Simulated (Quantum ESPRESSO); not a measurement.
Output of a Quantum ESPRESSO run (abridged):

```
     Message from routine setup:
     using ibrav=0 with symmetry is DISCOURAGED, use correct ibrav instead
     G-vector sticks info
     --------------------
     sticks:   dense  smooth     PW     G-vecs:    dense   smooth      PW
     Sum         777     391    129                25085     8897    1715

     bravais-lattice index     =            0
     lattice parameter (alat)  =       5.7241  a.u.
     unit-cell volume          =     259.3300 (a.u.)^3
     number of atoms/cell      =            2
     number of atomic types    =            2
     number of electrons       =        26.00
     number of Kohn-Sham states=           17
     kinetic-energy cutoff     =      40.0000  Ry
     charge density cutoff     =     320.0000  Ry
     scf convergence threshold =      1.0E-10
     mixing beta               =       0.7000
     number of iterations used =            8  plain     mixing
     Exchange-correlation= SLA  PZ   NOGX NOGC
                           (   1   1   0   0   0   0   0)

     crystal axes: (cart. coord. in units of alat)
               a(1) = (   0.560000  -0.828493   0.000000 )
               a(2) = (   0.560000   0.828493   0.000000 )
               a(3) = (   0.000000   0.000000   1.490138 )

     reciprocal axes: (cart. coord. in units 2 pi/alat)
               b(1) = (  0.892857 -0.603506  0.000000 )
               b(2) = (  0.892857  0.603506 -0.000000 )
               b(3) = ( -0.000000  0.000000  0.671079 )

     ./hf_lda_v1.uspp.F.UPF
     Pseudo is Ultrasoft + core correction, Zval = 12.0
     Using radial grid of  921 points,  8 beta functions with:
     Q(r) pseudized with  6 coefficients,  rinner =    1.200   1.200   1.200
                                                       1.200   1.200   1.200
                                                       1.200

     ./mo_lda_v1.uspp.F.UPF
     Pseudo is Ultrasoft + core correction, Zval = 14.0
     Using radial grid of  889 points,  6 beta functions with:
     Q(r) pseudized with  6 coefficients,  rinner =    1.000   1.000   1.000
                                                       1.000   1.000

     atomic species   valence    mass     pseudopotential
     Hf               12.00   178.49000     Hf( 1.00)
     Mo               14.00    95.95000     Mo( 1.00)

      8 Sym. Ops., with inversion, found

   Cartesian axes

     site n.     atom                  positions (alat units)
         1        Hf     tau(   1) = (   0.0000000   0.0000000   0.0000000  )
         2        Mo     tau(   2) = (   0.5600001   0.0000000   0.7450691  )

   Crystallographic axes

     site n.     atom                  positions (cryst. coord.)
         1        Hf     tau(   1) = (  0.0000000  0.0000000  0.0000000  )
         2        Mo     tau(   2) = (  0.5000000  0.5000000  0.5000000  )

     number of k points=    75  Marzari-Vanderbilt smearing, width (Ry)=  0.0200
                       cart. coord. in units 2pi/alat
        k(    1) = (   0.0992063   0.0000000   0.0559232), wk =   0.0164609
        k(    2) = (   0.0992063   0.0000000   0.1677697), wk =   0.0164609
        k(    3) = (   0.0992063   0.0000000   0.2796161), wk =   0.0164609
   [... 72 lines left out ...]

     Dense  grid:    25085 G-vectors     FFT dimensions: (  36,  36,  50)

     Smooth grid:     8897 G-vectors     FFT dimensions: (  24,  24,  36)

     Initial potential from superposition of free atoms

     starting charge      23.9991, renormalised to      26.0000

     negative rho (up, down):  1.159E-01 0.000E+00

     Self-consistent Calculation

     iteration #  1     ecut=    40.00 Ry     beta= 0.70
     Davidson diagonalization with overlap

---- Real-time Memory Report at c_bands before calling an iterative solver
           201 MiB given to the printing process from OS
            48 MiB allocation reported by mallinfo(arena+hblkhd)
------------------
     ethr =  1.00E-02,  avg # of iterations =  2.0

     negative rho (up, down):  1.074E-01 0.000E+00

     total energy              =    -295.96335069 Ry
     estimated scf accuracy    <       3.90653119 Ry

     iteration #  2     ecut=    40.00 Ry     beta= 0.70
     Davidson diagonalization with overlap

---- Real-time Memory Report at c_bands before calling an iterative solver
           228 MiB given to the printing process from OS
            60 MiB allocation reported by mallinfo(arena+hblkhd)
------------------
     ethr =  1.00E-02,  avg # of iterations =  4.2
     Minimization algorithm failed to find Fermi energy: reverting to bisection
     Possible cause: smearing is larger than the electronic band-gap.

     negative rho (up, down):  1.070E-01 0.000E+00

     total energy              =    -295.98888809 Ry
     estimated scf accuracy    <      17.07318181 Ry

     iteration #  3     ecut=    40.00 Ry     beta= 0.70
     Davidson diagonalization with overlap

---- Real-time Memory Report at c_bands before calling an iterative solver
           228 MiB given to the printing process from OS
            60 MiB allocation reported by mallinfo(arena+hblkhd)
------------------
     ethr =  1.00E-02,  avg # of iterations =  3.7

     negative rho (up, down):  1.097E-01 0.000E+00

     total energy              =    -297.99647225 Ry
     estimated scf accuracy    <       0.14779912 Ry

   [... 10 blocks of this kind left out ...]

     iteration # 14     ecut=    40.00 Ry     beta= 0.70
     Davidson diagonalization with overlap

---- Real-time Memory Report at c_bands before calling an iterative solver
           230 MiB given to the printing process from OS
            62 MiB allocation reported by mallinfo(arena+hblkhd)
------------------
     ethr =  1.23E-12,  avg # of iterations =  5.2

     negative rho (up, down):  1.114E-01 0.000E+00

     total energy              =    -298.05217987 Ry
     estimated scf accuracy    <          5.3E-10 Ry

     iteration # 15     ecut=    40.00 Ry     beta= 0.70
     Davidson diagonalization with overlap

---- Real-time Memory Report at c_bands before calling an iterative solver
           230 MiB given to the printing process from OS
            62 MiB allocation reported by mallinfo(arena+hblkhd)
------------------
     ethr =  1.23E-12,  avg # of iterations =  2.7

     negative rho (up, down):  1.114E-01 0.000E+00

     End of self-consistent calculation

          k = 0.0992 0.0000 0.0559 (  1113 PWs)   bands (ev):

   -44.8093 -43.8701 -18.0391 -17.8494 -17.7984 -13.4327 -13.2737 -13.1521
     9.9112  12.9041  14.8023  15.9823  16.5802  17.5839  18.0933  18.1458
    19.0262

     occupation numbers
     1.0000   1.0000   1.0000   1.0000   1.0000   1.0000   1.0000   1.0000
     1.0000   1.0000   1.0000   1.0706   0.0302   0.0000   0.0000   0.0000
     0.0000

          k = 0.0992 0.0000 0.1678 (  1107 PWs)   bands (ev):

   -44.8062 -43.8736 -18.0183 -17.8477 -17.7983 -13.4740 -13.2762 -13.1518
    10.4642  12.9829  14.9690  16.1456  16.7249  17.0432  17.1414  18.2691
    18.9200

     occupation numbers
     1.0000   1.0000   1.0000   1.0000   1.0000   1.0000   1.0000   1.0000
     1.0000   1.0000   1.0000   0.8371   0.0035   0.0000   0.0000   0.0000
     0.0000

   [... 73 blocks of this kind left out ...]

     the Fermi energy is    16.3100 ev

!    total energy              =    -298.05217987 Ry
     estimated scf accuracy    <          1.3E-11 Ry
     smearing contrib. (-TS)   =       0.00067239 Ry
     internal energy E=F+TS    =    -298.05285226 Ry

     The total energy is F=E-TS. E is the sum of the following terms:
     one-electron contribution =     -44.68927938 Ry
     hartree contribution      =      34.27843530 Ry
     xc contribution           =     -94.44476136 Ry
     ewald contribution        =    -193.19724682 Ry

     convergence has been achieved in  15 iterations

     negative rho (up, down):  1.114E-01 0.000E+00

     Forces acting on atoms (cartesian axes, Ry/au):

     atom    1 type  1   force =     0.00000000    0.00000000    0.00000000
     atom    2 type  2   force =     0.00000000    0.00000000    0.00000000

     Total force =     0.000000     Total SCF correction =     0.000000

     negative rho (up, down):  1.114E-01 0.000E+00
          total   stress  (Ry/bohr**3)                   (kbar)     P=     -166.67
  -0.00110493  -0.00000000   0.00000000         -162.54       -0.00        0.00
  -0.00000000  -0.00114434   0.00000000           -0.00     -168.34        0.00
   0.00000000   0.00000000  -0.00114973            0.00        0.00     -169.13

   JOB DONE.
```

Question: Write an input that gives this output.

Answer: Other spellings and defaults could give the same log, and not every line can be read from it. The input that was run (DFT, LDA (PZ), plane waves, GBRV 1.5 ultrasoft (LDA) pseudopotentials):

```fortran
&control
  calculation = 'scf'
  prefix = 'pwscf'
  outdir = './out'
  pseudo_dir = './'
  verbosity = 'high'
  tprnfor = .true.
  tstress = .true.
/
&system
  ibrav = 0
  nat = 2
  ntyp = 2
  ecutwfc = 40
  ecutrho = 320
  occupations = 'smearing'
  smearing = 'marzari-vanderbilt'
  degauss = 0.019992
/
&electrons
  conv_thr = 1.0d-10
/
ATOMIC_SPECIES
Hf   178.4900  hf_lda_v1.uspp.F.UPF
Mo    95.9500  mo_lda_v1.uspp.F.UPF
ATOMIC_POSITIONS crystal
Hf    0.0000000000    0.0000000000    0.0000000000
Mo    0.5000000000    0.5000000000    0.5000000000
K_POINTS automatic
9 9 6  1 1 1
CELL_PARAMETERS angstrom
   1.6962730000    -2.5095520000     0.0000000000
   1.6962730000     2.5095520000     0.0000000000
   0.0000000000     0.0000000000     4.5137150000
```

The starting cell comes from a database of computed structures (which also holds hypothetical and non-ambient phases and stackings), without a prior relaxation at this level. Its lattice was rescaled by a random factor within 2.5 % of one. Spin polarisation is off. With a pressure of about -17 GPa the cell is away from its equilibrium volume at this level.
